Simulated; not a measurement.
One base run on GeO2 (P3_121, 9 atoms in the cell) and variants with one or two settings moved

```yaml
crystal:
  lattice:
    - [4.95453, 0.00000, 0.00000]
    - [-2.47727, 4.29075, 0.00000]
    - [0.00000, 0.00000, 5.63791]
  atoms:
    - { symbol: Ge, position: [0.55065, 0.55065, 0.00000] }
    - { symbol: Ge, position: [0.44935, 0.00000, 0.33333] }
    - { symbol: Ge, position: [0.00000, 0.44935, 0.66667] }
    - { symbol: O, position: [0.30465, 0.39560, 0.75600] }
    - { symbol: O, position: [0.60440, 0.90905, 0.08933] }
    - { symbol: O, position: [0.09095, 0.69535, 0.42267] }
    - { symbol: O, position: [0.39560, 0.30465, 0.24400] }
    - { symbol: O, position: [0.90905, 0.60440, 0.91067] }
    - { symbol: O, position: [0.69535, 0.09095, 0.57733] }
```

Base run A: HSE06, PAW files made with PBE run with an electronic-structure code, self-consistent single point.

Its settings: basis.ecutwfc = 420 eV; kpoints.mp_grid.grid = 4 4 3; hamiltonian.xc = hse06; hamiltonian.pseudopotentials = {kind: paw} (the program's default PAW files); scf.occupations.method = fermi_dirac; scf.occupations.width = 0.01 eV.

The starting cell comes from a database of computed structures (which also holds hypothetical and non-ambient phases and stackings), without a prior relaxation at this level. Its lattice was rescaled by a random factor within 2.5 % of one. The program's pressure includes its estimate of the finite-basis (Pulay) stress.

ΔF is the free energy per atom less that of run A. A dash stands where there is no value to compare (another energy zero or no entropy term, no result, no spin, no clean gap, or a mesh too coarse for one). Absolute energies have different zeros for different potentials, functionals, Hubbard and dispersion terms and are not compared across them.

| run | change | ΔF (meV/atom) | pressure (GPa) | largest force (eV/Å) | gap on the mesh (eV) | k-points |
|---|---|---|---|---|---|---|
| A | base | 0.00 | 2.62 | 0.043 | 5.602 | 9 |
| B | hamiltonian.xc: hse06 → pbe [PBE] | – | 9.63 | 0.663 | 3.706 | 9 |
| C | hamiltonian.xc: hse06 → pbe0 [PBE0] | – | 2.54 | 0.042 | 6.350 | 9 |
| D | kpoints.mp_grid.grid: 4 4 3 → 2 2 2 | 1.89 | 2.62 | 0.038 | 5.612 | 4 |
| E | scf.convergence.dr2_threshold: default (1e-07 eV) → 0.001 eV | 0.00 | 2.62 | 0.043 | 5.602 | 9 |
| F | scf.mixing.algorithm: default (the program chose MSR1) → broyden | 0.00 | 2.62 | 0.043 | 5.602 | 9 |
| G | scf.mixing.preconditioner: default (the program chose none) → kerker_dos | 0.00 | 2.62 | 0.043 | 5.602 | 9 |

Run C against A: The pressure hardly changes (2.62 to 2.54 GPa), the largest force hardly changes (0.043 to 0.042 eV/Å) and the gap on the mesh goes from 5.602 to 6.350 eV.

Run B against A: The pressure goes from 2.62 to 9.63 GPa, the largest force goes from 0.043 to 0.663 eV/Å and the gap on the mesh goes from 5.602 to 3.706 eV.

Run D against A: The free energy goes up by 1.9 meV/atom, the pressure stays at 2.62 GPa, the largest force goes from 0.043 to 0.038 eV/Å and the gap on the mesh goes from 5.602 to 5.612 eV.

Keys are those of the program.
